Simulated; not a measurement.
Checking a run of the unnamed code on Ru3W (P6_3/mmc, 8 atoms in the cell). The aim is a self-consistent single point with DFT, LDA (PW92), plane waves, default PAW files made with PBE.

This input was run:

Input for a build of the unnamed code from before 0.2:
```yaml
crystal:
  lattice:
    - [5.586928, 0.000000, 0.000000]
    - [-2.793464, 4.838422, 0.000000]
    - [0.000000, 0.000000, 4.445992]
  atoms:
    - { symbol: Ru, position: [0.166315, 0.332630, 0.250000] }
    - { symbol: Ru, position: [0.833685, 0.667370, 0.750000] }
    - { symbol: Ru, position: [0.833685, 0.166315, 0.750000] }
    - { symbol: Ru, position: [0.166315, 0.833685, 0.250000] }
    - { symbol: Ru, position: [0.667370, 0.833685, 0.250000] }
    - { symbol: Ru, position: [0.332630, 0.166315, 0.750000] }
    - { symbol: W, position: [0.333333, 0.666667, 0.750000] }
    - { symbol: W, position: [0.666667, 0.333333, 0.250000] }
basis:
  ecutwfc: 40
kpoints:
  mp_grid:
    grid: [7, 7, 8]
hamiltonian:
  xc: lda
  pseudopotentials:
    kind: paw
scf:
  occupations:
    method: gaussian
    width: 0.2
output:
  forces: true
  eigenvalues: true
  stress: true
```

Output (repeated stretches shortened):

```
   [... lines left out ...]
WARN dft: RAYON_NUM_THREADS=1 ignored (pool sized by the plan → 1); use --threads N
Pseudopotentials: kind: paw
Pseudopotential: Ru, paw, valence charge 16
Pseudopotential: W, paw, valence charge 14
Crystal: 8 atoms, lattice volume = 120.184 Å³
Basis set: ecut = 40 eV, 71 PW (Γ)
Bands: 64, of which v1, the nominal top of the filled ones, is band 62 counted from 1 (61 counted from 0)
Symmetry: 24 space group operations
Space group: P63/mmc (ITA 194), of the structure as read, at distance tolerance 4.9e-5 Å
k-points: 40 of 392
PAW frozen core: Ru, regenerated for the run's functional, and the local potential with it
PAW frozen core: W, regenerated for the run's functional, and the local potential with it
Initial density: superposition of atomic densities (neutral atoms: chi_scale 0, normalization atom), corrected by the library's trained network
Initial wavefunctions: pseudopotential atomic-orbital guess
Eigensolver: davidson
Functional: x = slater, c = lda
SCF iter   1: F=—  HF=-52323.775324 eV  |F-HF|=—  |Δ(HF+E_count)|=         —  Δρ=1.55e0  dr2=2.79e3  ethr=1.77e-3  ⟨swp⟩=1.0  Hψ=2753  notcnv=0
all-band conjugate gradients solve this SCF's bands
preconditioner: auto → Kerker (q_TF=auto, 2.743 Å⁻¹)
SCF iter   2: F=—  HF=-51212.086471 eV  |F-HF|=—  |Δ(HF+E_count)|=    1.11e3  Δρ=1.11e0  dr2=1.48e3  ethr=1.77e-3  ⟨swp⟩=1.0  Hψ=2753  notcnv=0
   [... lines left out ...]
SCF iter  11: F=-49927.865945 eV  HF=-49927.865945 eV  |F-HF|=2.48e-8  |Δ(HF+E_count)|=   1.89e-7  Δρ=3.75e-6  dr2=2.89e-8  ethr=8.06e-11  ⟨swp⟩=5.5  Hψ=8551  notcnv=0
the bands leave out some 2.664e-1 electrons a cell, over the threshold 1e-3 (scf.eigensolver.empty_state_threshold) …
scf.n_bands, left out: 64 bands are too few, as the levels above may hold too much charge (the free energy left out is about 4.4e-1 eV a cell) …
SCF 1 converged in 11 iterations: F = -49927.865945 eV  dr2 = 2.89e-8
Free energy (F): -49927.865945 eV
Internal energy: -49927.818755 eV  (E = F + TS)
E sigma→0 (E₀):  -49927.842350 eV
Entropy (-TS):   -0.047190 eV (-5.899 meV/atom)
Fermi energy:    45.966137 eV
--- Forces (eV/Å), atoms counted from 1 ---
  atom   1  Ru     0.00000000    12.86138214     0.00000000
  atom   2  Ru    -0.00000000   -12.86138214    -0.00000000
  atom   3  Ru   -11.13828366     6.43069107     0.00000000
  atom   4  Ru    11.13828366    -6.43069107    -0.00000000
  atom   5  Ru   -11.13828366    -6.43069107    -0.00000000
  atom   6  Ru    11.13828366     6.43069107     0.00000000
  atom   7  W     -0.00000000     0.00000000     0.00000000
  atom   8  W     -0.00000000    -0.00000000    -0.00000000
--- Stress (GPa, compression-positive) ---
    -4486.387973       0.000000       0.000000
        0.000000   -4486.387973      -0.000000
        0.000000      -0.000000   -4290.776105
  P = ⅓ Tr σ = -4421.1840 GPa (-44211.840 kbar)
  The stress holds no Pulay correction (an occupied level lies too near the plane-wave cutoff): it is that at fixed plane waves, as pw.x and ABINIT print it
```

Task: Is this run sound? If not, what is wrong?

Result: The run is not sound. The fault is this: a cutoff meant in Ry typed as a bare number, read as eV. A bare number is read in the key's own unit, and eV, Ry (13.6 eV) and Ha (27.2 eV) lie far apart, so the setting ends up far from the one that was meant. To fix it, convert the value to the unit that the key expects. The run converged in 11 iterations without an error; against the sound input the free energy rises by 610 eV/atom, the pressure goes from -27.75 to -4421 GPa and the largest force goes from 0.084 to 12.86 eV/Å.

The sound input it was made from differs as follows (other fixes are possible):
```diff
-  ecutwfc: 40
+  ecutwfc: 420.0
```

With that input, the run converged in 6 iterations: free energy E − TS (on the zero of these files) -54809.0356 eV; Fermi level (on the code's own zero) 21.01 eV; pressure -27.75 GPa; largest force (vector length) 0.084 eV/Å (DFT, LDA (PW92), plane waves, default PAW files made with PBE).

On the sound input: the starting cell comes from a database of computed structures (which also holds hypothetical and non-ambient phases and stackings), without a prior relaxation at this level. Its lattice was rescaled by a random factor within 2.5 % of one. Spin-orbit coupling is off. Spin polarisation is off. With a pressure of about -28 GPa the cell is away from its equilibrium volume at this level. The unnamed code's pressure includes its estimate of the finite-basis (Pulay) stress.
